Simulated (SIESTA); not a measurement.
Worked example: self-consistent single point of MoSi2 (P1, 3 atoms in the cell) in SIESTA.

Computed with GGA PBE, numerical atomic orbitals DZP, PseudoDojo PBE standard norm-conserving potentials (rewritten from UPF to PSML) (SIESTA).

The change in words: atoms moved at random. Reference geometry:
```yaml
crystal:
  lattice:
    - [-1.57900, 1.57900, 3.86142]
    - [1.57900, -1.57900, 3.86142]
    - [1.57900, 1.57900, -3.86142]
  atoms:
    - { symbol: Si, position: [0.66500, 0.66500, 0.00000] }
    - { symbol: Si, position: [0.33500, 0.33500, 0.00000] }
    - { symbol: Mo, position: [0.00000, 0.00000, 0.00000] }
```

Reference input (self-consistent single point, DFT, GGA PBE, numerical atomic orbitals DZP, PseudoDojo PBE standard norm-conserving potentials (rewritten from UPF to PSML)): XC.functional = GGA; XC.authors = PBE; potentials = PseudoDojo PBE standard; PAO.BasisSize = DZP; PAO.EnergyShift = 0.005 Ry; MeshCutoff = 400 Ry; kgrid.MonkhorstPack = 15 15 15; OccupationFunction = FD; ElectronicTemperature = 0.05 eV; MaxSCFIterations = 150; SCF.Mixer.Method = Pulay; SCF.Mixer.Weight = 0.25. This run's input differs from it in these lines:

```diff
@@ -18,5 +18,5 @@
 %block AtomicCoordinatesAndAtomicSpecies
-    -0.000000000    0.000000000    9.705032349  1
-    -0.000000000    0.000000000    4.889001258  1
-     0.000000000    0.000000000    0.000000000  2
+    -0.021048259   -0.120250189    9.791020395  1
+     0.066352443   -0.022459632    4.831639409  1
+    -0.045304184    0.142709821   -0.028626197  2
 %endblock AtomicCoordinatesAndAtomicSpecies
```

Log, with long lists cut:

```
        iscf     Eharris(eV)        E_KS(eV)     FreeEng(eV)     dDmax    Ef(eV) dHmax(eV)
   scf:    1    -2105.395109    -2138.293473    -2138.298201  0.676483 -4.295926 11.573630
   scf:    2    -2144.054206    -2143.072835    -2143.075109  0.279261 -5.211355  0.452274
   scf:    3    -2143.141691    -2143.110653    -2143.113044  0.064505 -5.234488  0.498128
   scf:    4    -2143.143406    -2143.130050    -2143.132498  0.080355 -5.312537  0.087437
   scf:    5    -2143.132179    -2143.131301    -2143.133737  0.028486 -5.339025  0.047775
   scf:    6    -2143.131274    -2143.131361    -2143.133794  0.003207 -5.347989  0.028684
   scf:    7    -2143.131274    -2143.131358    -2143.133794  0.001853 -5.342775  0.027443
   scf:    8    -2143.131387    -2143.131386    -2143.133821  0.001155 -5.346361  0.003683
   scf:    9    -2143.131383    -2143.131385    -2143.133821  0.000186 -5.345729  0.003709
   scf:   10    -2143.131387    -2143.131386    -2143.133822  0.000082 -5.346066  0.000160
SCF Convergence by DM+H criterion
max |DM_out - DM_in|         :     0.0000819778
max |H_out - H_in|      (eV) :     0.0001595625
SCF cycle converged after 10 iterations

Using DM_out to compute the final energy and forces

siesta: E_KS(eV) =            -2143.1314

siesta: E_KS - E_eggbox =     -2143.1314

siesta: Atomic forces (eV/Ang):
     1    0.137044    0.913620   -0.750353
     2   -0.564773    0.287104    0.434839
     3    0.427539   -1.201519    0.315348
   Tot   -0.000189   -0.000796   -0.000166
   Max    1.201519
   Res    0.644022    sqrt( Sum f_i^2 / 3N )
   Max    1.201519    constrained

Stress tensor Voigt[x,y,z,yz,xz,xy] (kbar):     -147.57     -139.97     -165.35        3.28       -2.52        6.09
(Free)E + p*V (eV/cell)    -2139.5053
Target enthalpy (eV/cell)    -2143.1338

   [... lines left out ...]
siesta: FreeEng =     -2143.133822
siesta: Cell volume =         38.509704 Ang**3
siesta:         150.96152961        192.06910543  kBar
   [... lines left out ...]
   3 14.256   1.904  -0.062   0.347   1.933   1.932   1.932   0.331   0.492
              0.330   1.028   1.143   0.855   1.128   0.949   0.064  -0.015

              0.043  -0.005  -0.073

mulliken: Qtot =       22.000

Mulliken Atomic Populations:
Atom #   charge [q] valence [e]  Species
     1     0.128744    3.871256  Si
     2     0.127655    3.872345  Si
     3    -0.256398   14.256398  Mo
 Total     0.000000
```

The run converged in 10 iterations. Against the reference run the free energy rises by 38.6 meV/atom, the pressure goes from 14.21 to 15.10 GPa and the largest force goes from 0.159 to 1.314 eV/Å.

The starting cell has typed, rounded lattice constants, without a prior relaxation at this level. Its lattice was rescaled by a random factor within 2.5 % of one. For this run, on top of that: atoms moved at random. Spin polarisation is off. Values carry the incompleteness of an atom-centred basis. With a pressure of about 15 GPa the cell is away from its equilibrium volume at this level. Forces in this geometry exceed 1 eV/Å.

Cost on one core of a shared machine: roughly 4 min.
